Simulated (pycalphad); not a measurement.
All values are pycalphad results on the COST 507 light-alloy database (1999) (1 atm), not direct measurements. The database dates from 1999; later assessments differ in places, in temperatures and in the compounds included. Amounts are mole fractions of atoms.

### Question
Give the equilibrium state of Al-58.4Ti (at.%) at 1280 K.

### Answer
ALM_D019, fraction 0.707, with 61.3 Ti at.%; ALTI, fraction 0.293, with 51.3 Ti at.%.

### Question
Give the equilibrium state of Al-58.4Ti (at.%) at 1720 K.

### Answer
```
T = 1720.00 K, P = 101325 Pa, N = 1 mol of atoms
G = -121722 J/mol, H = 17862 J/mol, S = 81.15 J/(mol K)  (SER reference)
chemical potentials (J/mol): Al -126271, Ti -118481
phase             fraction      x(Al)      x(Ti)
BCC_A2              0.7231     0.4117     0.5883
HCP_A3              0.2769     0.4272     0.5728
```

Database names, with the compositions (at.%) that they take in these runs: ALTI: Ti 50-52 Al 48-50; ALM_D019: Ti 61-68 Al 32-39. BCC_A2 is bcc; HCP_A3 is hcp.
